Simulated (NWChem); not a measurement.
CH4BFO2; SMILES C(B(O)O)F

```xyz
9

O      1.3845    -0.5071     0.0000
B      0.0365    -0.5878     0.0000
O     -0.5354    -1.8195     0.0000
C     -0.8044     0.7678     0.0000
F      0.0683     1.8481     0.0000
H      1.6502     0.4215     0.0000
H     -1.4955    -1.8056     0.0000
H     -1.4592     0.8476    -0.8873
H     -1.4592     0.8476     0.8873
```
Atoms are numbered in this order, from 1.

Computed with NWChem. Medium grid unless said otherwise, to which SCAN and Minnesota functionals are sensitive. Structure relaxed at the PBE0/def2-SVP level.

Task: Order these by “dipole (D)”, lowest first: B3LYP/def2-TZVP; OLYP/def2-TZVP; BP86/def2-TZVP; M05-2X/def2-TZVP.

Result: OLYP/def2-TZVP (2.52), BP86/def2-TZVP (2.57), B3LYP/def2-TZVP (2.72), M05-2X/def2-TZVP (2.90)
